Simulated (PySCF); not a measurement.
Gas-phase reaction: borazine + 6 HCl = 3 BCl2NH2 + 3 H2

Computed with PySCF (xtb for GFN2) and rigid-rotor harmonic-oscillator thermochemistry at 1 bar. † marks an energy on the PBE0/def2-TZVP geometry and frequencies; other levels use their own. MP2 and CCSD(T) freeze the core. 6-31G* has spherical d functions here. All species are closed-shell singlets. B3LYP is the form with VWN-RPA correlation. BCl2NH2: computed as isolated molecules; such fragments, hydroxides, amides, oligomers or adducts are transient or little studied in the gas. MP2 isn't extrapolated to the basis-set limit; its ΔH°(298 K) is -217.9 kJ in def2-SVP and -204.5 kJ in def2-TZVPP. CCSD(T) isn't extrapolated to the basis-set limit. The harmonic model lacks anharmonicity and excited electronic states, which grow with temperature; levels with a mode under 35 cm⁻¹ are left out. Internal rotation in BCl2NH2 is treated as a harmonic vibration of one conformer, which makes the entropy rough.

| level | ΔE electronic, kJ | ΔH°(298 K), kJ | ΔS°(298 K), J/K | ΔG°(2500 K), kJ |
|---|---|---|---|---|
| B3LYP/6-31G* | -225 | -227 | -134 | 33 |
| B3LYP/def2-TZVP† | -169 | -173 | -135 | 89 |
| CCSD(T)/def2-SVP† | -180 | -184 | -135 | 78 |
| GFN2-xTB | -33 | -38 | -124 | 192 |
| HF/6-31G* | -183 | -187 | -139 | 87 |
| HF/def2-TZVP† | -127 | -131 | -135 | 131 |
| M06-2X/def2-TZVP† | -201 | -205 | -135 | 57 |
| MP2/def2-SVP† | -214 | -218 | -135 | 44 |
| PBE0/def2-TZVP | -191 | -195 | -135 | 67 |
| LDA/def2-TZVP† | -212 | -216 | -135 | 46 |
| ωB97X-V/def2-TZVP† | -192 | -196 | -135 | 66 |
ΔH° is lowest at B3LYP/6-31G* and highest at GFN2-xTB. No reference value is set beside these.
